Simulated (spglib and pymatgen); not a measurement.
```cif
data_CdGe2Nd6S14
_chemical_formula_sum 'Nd6 Cd1 Ge2 S14'
_space_group_name_H-M_alt 'P3'
_space_group_IT_number 143
_space_group_name_Hall 'P 3'
_cell_length_a 10.24595
_cell_length_b 10.24595
_cell_length_c 5.79705
_cell_angle_alpha 90.000
_cell_angle_beta 90.000
_cell_angle_gamma 120.000
loop_
_atom_site_label
_atom_site_type_symbol
_atom_site_symmetry_multiplicity
_atom_site_Wyckoff_symbol
_atom_site_fract_x
_atom_site_fract_y
_atom_site_fract_z
_atom_site_occupancy
Nd1 Nd 3 d 0.46013 0.02447 0.75560 1
Nd2 Nd 3 d 0.20613 0.30867 0.24990 1
Cd1 Cd 1 b 0.33333 0.66667 0.51500 1
Ge1 Ge 1 c 0.66667 0.33333 0.17240 1
Ge2 Ge 1 a 0.00000 0.00000 0.66450 1
S1 S 3 d 0.07693 0.50277 0.27740 1
S2 S 3 d 0.24333 0.41097 0.76580 1
S3 S 1 c 0.66667 0.33333 0.54760 1
S4 S 1 a 0.00000 0.00000 0.04060 1
S5 S 3 d 0.43983 0.25277 0.01780 1
S6 S 3 d 0.22713 0.08087 0.51250 1
```

Question: State what symmetry allows for the dielectric, piezoelectric and elastic tensors.

Answer: 
```
Quantity                                                                                                              Value
------------------------  -------------------------------------------------------------------------------------------------
Point group                                                                                                               3
Centre of inversion                                                                                                      no
Chiral (Sohncke) group                                                                                                  yes
Spontaneous polarisation                                                                              allowed, components z
Dielectric tensor                                                                     2 independent; non-zero ε11, ε22, ε33
Piezoelectric tensor                6 independent; non-zero d11, d12, d14, d15, d16, d21, d22, d24, d25, d26, d31, d32, d33
Elastic tensor            7 independent; non-zero C11, C12, C13, C14, C15, C22, C23, C24, C25, C33, C44, C46, C55, C56, C66
```

(Cartesian frame: a along x, b in the xy plane; Voigt indices.)

Structure: Materials Project mp-1220262, relaxed with DFT. Worked out with spglib and pymatgen to 0.01 Å.
